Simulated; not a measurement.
Related cells compared by their volume per atom.

Cell A: W (bcc, Im-3m), 1 atom in the cell; spin state with PBE: run without spin, k-point mesh 26×26×26 on the run's own vectors.
```
W
1.0
   -1.59192     1.59192     1.59192
    1.59192    -1.59192     1.59192
    1.59192     1.59192    -1.59192
W
1
Direct
  0.00000   0.00000   0.00000
```

Cell B: W (Pm-3n), 8 atoms in the cell; this is a structure built by hand that this text hasn't matched to a measured one; spin state with PBE: run without spin, k-point mesh 10×10×10 on the run's own vectors.
```
W
1.0
    5.07949     0.00000     0.00000
    0.00000     5.07949     0.00000
    0.00000     0.00000     5.07949
W
8
Cartesian
  0.00000   0.00000   0.00000
  2.53975   2.53975   2.53975
  1.26987   0.00000   2.53975
  3.80962   0.00000   2.53975
  2.53975   1.26987   0.00000
  2.53975   3.80962   0.00000
  0.00000   2.53975   1.26987
  0.00000   2.53975   3.80962
```

Plane-wave PAW calculations with the program, its PAW set soft_1. Each column's cells are at rest at that level. The structures are the rest points that the relaxations reached, not proven lowest. The meshes named are those of the closing points.

Values (Å³):

```json
[
 {"cell": "A", "PBE": "16.14", "r2SCAN (own geometry)": "15.92"},
 {"cell": "B", "PBE": "16.38", "r2SCAN (own geometry)": "16.14"}
]
```

With PBE the value of B exceeds that of A by 0.24 Å³. With r2SCAN (own geometry) the value of B exceeds that of A by 0.22 Å³.
